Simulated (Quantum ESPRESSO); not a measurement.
# Effort and miss along a sweep of conv_thr: SrMg₃ (P1, 8 atoms in the cell)

Cell: a = 7.1495 Å, b = 7.1495 Å, c = 5.3861 Å, α = 90.00°, β = 90.00°, γ = 120.00°.

Method of the run: PBEsol, GBRV 1.5 ultrasoft (PBESOL) pseudopotentials (plane waves; Quantum ESPRESSO).

Base settings: ecutwfc = 40 Ry; ecutrho = 200 Ry; occupations = smearing; smearing = fermi-dirac; degauss = 0.0073499 Ry; potentials = {Sr: sr_pbesol_v1.uspp.F.UPF, Mg: mg_pbesol_v1.4.uspp.F.UPF}; K_POINTS = automatic 3 3 3 0 0 0; conv_thr = 1e-11 Ry.

Misses are taken against the tightest run, 7.3e-14 Ry, which need not be fully converged itself. The energy is the free energy per atom.

The count of work is k-points × plane waves × bands × iterations; it is no time, and leaves out set-up, grids and terms that scale otherwise. Core times come from one kind of shared machine and are given to one figure; runs under 30 s give none.

The starting cell comes from a database of computed structures (which also holds hypothetical and non-ambient phases and stackings), without a prior relaxation at this level. Its atoms were displaced at random from the sites of space group no. 194. Without a gap this mesh is coarse (it stands for a supercell whose shortest vector is 16 Å).

The runs (conv_thr): 0.0073 Ry | 0.00073 Ry | 7.3e-05 Ry | 7.3e-06 Ry | 7.3e-07 Ry | 7.3e-08 Ry | 7.3e-10 Ry | 1e-11 Ry | 7.3e-12 Ry | 7.3e-14 Ry.

### Question
Which is the coarsest setting among those run that, with all tighter ones, holds the energy within 1 meV/atom of the reference, and what does it save?

### Answer
0.00073 Ry, off by 0.09 meV/atom; its saving against the reference is no more than about a factor of 2 in time.

### Question
What does the step from 0.0073 Ry to 1e-11 Ry buy?

### Answer
It takes the miss in the energy from 3.6 to 0.00 meV/atom, for 4.7 times the count of work and roughly 3 times the time.

```tsv
conv_thr	energy less reference (meV/atom)	pressure less reference (GPa)	largest difference in the force on any atom (eV/Å)	count of work / reference	core time / reference (rough)
0.0073 Ry	3.56	3.56	1.705	0.19	0.3
0.00073 Ry	0.09	-0.38	0.107	0.31	0.5
7.3e-05 Ry	0.09	-0.38	0.107	0.31	0.4
7.3e-06 Ry	0.00	0.02	0.017	0.44	0.6
7.3e-07 Ry	0.00	0.02	0.017	0.44	0.6
7.3e-08 Ry	0.00	-0.01	0.006	0.56	0.6
7.3e-10 Ry	0.00	0.00	0.000	0.75	0.8
1e-11 Ry	0.00	0.00	0.000	0.88	0.9
7.3e-12 Ry	0.00	0.00	0.000	0.88	0.9
7.3e-14 Ry	0.00	0.00	0.000	1.0	1
```
